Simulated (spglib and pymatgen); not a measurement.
## Ba3NbAs3O in Pnma

```cif
data_As12Ba12Nb4O4
_chemical_formula_sum 'Ba12 Nb4 As12 O4'
_space_group_name_H-M_alt 'Pnma'
_space_group_IT_number 62
_space_group_name_Hall '-P 2ac 2n'
_cell_length_a 6.82036
_cell_length_b 11.25461
_cell_length_c 13.67750
_cell_angle_alpha 90.000
_cell_angle_beta 90.000
_cell_angle_gamma 90.000
loop_
_atom_site_label
_atom_site_type_symbol
_atom_site_symmetry_multiplicity
_atom_site_Wyckoff_symbol
_atom_site_fract_x
_atom_site_fract_y
_atom_site_fract_z
_atom_site_occupancy
Ba1 Ba 8 d 0.24330 0.04522 0.13083 1
Ba2 Ba 4 c 0.22673 0.75000 0.37201 1
Nb1 Nb 4 c 0.33968 0.25000 0.45456 1
As1 As 4 c 0.22708 0.75000 0.13331 1
As2 As 8 d 0.23658 0.05606 0.38264 1
O1 O 4 c 0.11855 0.25000 0.05338 1
```

### Question
Do the factor-group analysis of the Γ-point phonons.

### Answer
Point group mmm, 32 atoms in the primitive cell, 96 modes. Γ = 14Ag + 10B1g + 14B2g + 10B3g + 10Au + 14B1u + 10B2u + 14B3u. Acoustic: B1u + B2u + B3u. IR active: 13B1u + 9B2u + 13B3u. Raman active: 14Ag + 10B1g + 14B2g + 10B3g. Silent: 10Au. (Labels as in phonopy's character tables, standard setting.)

### Question
Which tensor components does the point group allow?

### Answer
| Property | Result |
|---|---|
| Point group | mmm |
| Centre of inversion | yes |
| Chiral (Sohncke) group | no |
| Spontaneous polarisation | forbidden |
| Dielectric tensor | 3 independent; non-zero ε11, ε22, ε33 |
| Piezoelectric tensor | all zero |
| Elastic tensor | 9 independent; non-zero C11, C12, C13, C22, C23, C33, C44, C55, C66 |

(Cartesian frame: a along x, b in the xy plane; Voigt indices.)

Coordinates from mp-18177 of the Materials Project (computed, not measured). Analysis: spglib and pymatgen, 0.01 Å.
